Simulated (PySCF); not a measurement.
Constitutional and geometric isomers with formula C3H4O2. Isolated molecules, 0 K electronic values unless said otherwise. One relaxed conformer stands for each flexible species; it need not be the lowest. Strings in code marks are SMILES.

Calculation: PBE-D3(BJ)/def2-TZVP // B3LYP-D3(BJ)/def2-TZVP (PySCF). Excitations are Tamm–Dancoff values on a coarser integration grid. The basis has no diffuse functions, so Rydberg states are missing or too high.

```csv
species,T1 excitation (TDA) (eV),HOMO–LUMO gap (eV),LUMO (eV),S1 oscillator strength
`OC1=COC1` (H–O–C–C torsion 0°),?,4.32,-0.25,?
"`C(C=O)C=O` (O–C–C–C torsion -70°, C–C–C–O torsion -126°)",3.01,3.29,-2.86,0.028
"`OC1(O)C=C1` (H–O–C–O torsion -53°, O–C–O–H torsion -53°)",?,?,-1.15,0.002
`O=C[C@@H]1CO1` (O–C–C–O torsion 155°),3.35,3.71,-2.41,?
"`OC(C=C)=O` (C–C–C–O torsion 180°, O–C–O–H torsion 0°)",3.75,3.97,-2.54,0.000
"`O=C/C=C/O` (O–C–C–C torsion 0°, C–C–O–H torsion 0°)",2.89,3.14,?,0.000
`OC#CCO`,5.18,5.30,-0.59,0.002
`O/C=C1\CO1` (H–O–C–C torsion 180°),?,4.59,-0.19,?
```

### Question
What belongs in the gaps?

### Answer

- `OC1=COC1` (H–O–C–C torsion 0°), T1 excitation (TDA) (eV): 3.88
- `OC1=COC1` (H–O–C–C torsion 0°), S1 oscillator strength: 0.001
- `OC1(O)C=C1` (H–O–C–O torsion -53°, O–C–O–H torsion -53°), T1 excitation (TDA) (eV): 4.33
- `OC1(O)C=C1` (H–O–C–O torsion -53°, O–C–O–H torsion -53°), HOMO–LUMO gap (eV): 4.67
- `O=C[C@@H]1CO1` (O–C–C–O torsion 155°), S1 oscillator strength: 0.001
- `O=C/C=C/O` (O–C–C–C torsion 0°, C–C–O–H torsion 0°), LUMO (eV): -2.49
- `O/C=C1\CO1` (H–O–C–C torsion 180°), T1 excitation (TDA) (eV): 4.22
- `O/C=C1\CO1` (H–O–C–C torsion 180°), S1 oscillator strength: 0.000
